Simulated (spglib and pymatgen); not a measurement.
Lu₂Ga₃Co: a form to analyse

```
Lu2Ga3Co
1.0
    8.65383     0.00000     0.00000
   -4.32692     7.49444     0.00000
    0.00000     0.00000     6.83180
Lu Ga Co
8 12 4
Direct
  0.00000   0.00000   0.75000
  0.00000   0.00000   0.25000
  0.05280   0.52640   0.75000
  0.94720   0.47360   0.25000
  0.52640   0.05280   0.25000
  0.47360   0.94720   0.75000
  0.47360   0.52640   0.75000
  0.52640   0.47360   0.25000
  0.34548   0.17274   0.54712
  0.65452   0.82726   0.45288
  0.17274   0.34548   0.04712
  0.82726   0.65452   0.95288
  0.82726   0.17274   0.54712
  0.17274   0.82726   0.45288
  0.65452   0.82726   0.04712
  0.34548   0.17274   0.95288
  0.82726   0.65452   0.54712
  0.17274   0.34548   0.45288
  0.17274   0.82726   0.04712
  0.82726   0.17274   0.95288
  0.66667   0.33333   0.52445
  0.33333   0.66667   0.47555
  0.33333   0.66667   0.02445
  0.66667   0.33333   0.97555
```

Q: Give the reciprocal lattice vectors (with 2π) and the volume of the Brillouin zone.

A: rows in 1/Å:
```
0.7261  0.4192  0.0000
0.0000  0.8384  0.0000
0.0000  0.0000  0.9197
```

Zone volume 0.5598 Å⁻³.

Q: How many irreducible k-points remain of a Γ-centred 6×6×7 mesh, with time reversal?

A: 28 of 252.

The structure is the DFT-relaxed one (GGA, GGA+U or r2SCAN) of Materials Project entry mp-31190. Analysis: spglib and pymatgen, 0.01 Å.
